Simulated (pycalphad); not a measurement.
**Phase fractions of Mg-0.6105Al-13.42Cu (wt.%)**

All values are pycalphad results on the COST 507 light-alloy database (1999) (1 atm), not direct measurements. These are 1990s assessments: newer ones move some temperatures and phases. Amounts are mole fractions of atoms. Kinetics are ignored, which matters at the lower temperatures.

```tsv
T (K)	liquid	hcp	CUMG2	LAVES_C15
875	1.000	-	-	-
850	0.714	0.286	-	-
825	0.542	0.458	-	-
800	0.442	0.558	-	-
775	0.376	0.624	-	-
750	-	0.845	0.127	0.028
725	-	0.844	0.127	0.028
700	-	0.844	0.128	0.028
675	-	0.844	0.128	0.028
650	-	0.844	0.128	0.029
625	-	0.843	0.128	0.029
600	-	0.843	0.128	0.029
575	-	0.843	0.128	0.029
550	-	0.843	0.129	0.029
525	-	0.843	0.129	0.028
500	-	0.843	0.129	0.028
475	-	0.842	0.129	0.028
450	-	0.842	0.130	0.028
425	-	0.842	0.130	0.028
400	-	0.842	0.131	0.028
375	-	0.842	0.131	0.028
350	-	0.841	0.131	0.027
```

Database names, with the compositions (at.%) that they take in these runs: CUMG2: Mg 67 Cu 33; LAVES_C15: Cu 45-47 Mg 33 Al 19-22.
